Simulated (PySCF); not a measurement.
Gas-phase reaction: GeH2F2 + H2 → GeH4 + F2

Method: PySCF energies plus ideal-gas RRHO corrections (1 bar). † marks an energy on the PBE0/def2-TZVP geometry and frequencies; other levels use their own. MP2 and CCSD(T) freeze the core. 6-31G* has spherical d functions here. All species are closed-shell singlets. B3LYP is the form with VWN-RPA correlation. Ge: all electrons, no relativistic terms. GeH2F2: computed as isolated molecules; such fragments, hydroxides, amides, oligomers or adducts are transient or little studied in the gas. MP2 isn't extrapolated to the basis-set limit; its ΔH°(298 K) is 653.8 kJ in def2-SVP and 678.9 kJ in def2-TZVPP. CCSD(T) isn't extrapolated to the basis-set limit; its ΔH°(298 K) is 613.3 kJ in def2-SVP and 638.7 kJ in def2-TZVPP. The harmonic model lacks anharmonicity and excited electronic states, which grow with temperature; levels with a mode under 35 cm⁻¹ are left out.

```csv
level,"ΔE electronic, kJ","ΔH°(298 K), kJ","ΔS°(298 K), J/K","ΔG°(1800 K), kJ"
B3LYP/6-31G*,602,603,12,597
CCSD(T)/def2-TZVPP†,637,639,12,635
MP2/def2-SVP†,652,654,12,650
MP2/def2-TZVPP†,677,679,12,675
PBE0/def2-TZVP,624,626,12,622
ωB97X-V/def2-TZVP†,635,637,12,633
```
ΔH° is lowest at B3LYP/6-31G* and highest at MP2/def2-TZVPP†. No reference value is set beside these.
